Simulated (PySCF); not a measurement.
Gas-phase reaction: GeH4 + C4H8 (cyclic) ⇌ Ge(CH3)4

Computed with PySCF and rigid-rotor harmonic-oscillator thermochemistry at 1 bar. † marks an energy on the PBE0/def2-TZVP geometry and frequencies; other levels use their own. 6-31G* has spherical d functions here. All species are closed-shell singlets. B3LYP is the form with VWN-RPA correlation. Ge: all electrons, no relativistic terms. The harmonic model lacks anharmonicity and excited electronic states, which grow with temperature; levels with a mode under 35 cm⁻¹ are left out. Internal rotation in Ge(CH3)4 is treated as a harmonic vibration of one conformer, which makes the entropy rough.

ΔH° and ΔS° at 298 K: B3LYP/6-31G* -180 kJ, -102 J/K; B3LYP/def2-TZVP† -203 kJ, -102 J/K; HF/6-31G* -170 kJ, -108 J/K; HF/def2-TZVP† -190 kJ, -102 J/K.

Problem. With the heat capacities included, give log10 K (1 bar) at 600, 1000, 1600, 1800, 2000 K from B3LYP/6-31G*, B3LYP/def2-TZVP†, HF/6-31G*, HF/def2-TZVP†.

Solution. 
| T (K) | B3LYP/6-31G* | B3LYP/def2-TZVP† | HF/6-31G* | HF/def2-TZVP† |
|---|---|---|---|---|
| 600 | 10.7 | 12.7 | 9.5 | 11.6 |
| 1000 | 4.8 | 6.0 | 4.0 | 5.3 |
| 1600 | 1.6 | 2.4 | 1.0 | 2.0 |
| 1800 | 1.0 | 1.7 | 0.5 | 1.3 |
| 2000 | 0.6 | 1.2 | 0.1 | 0.9 |
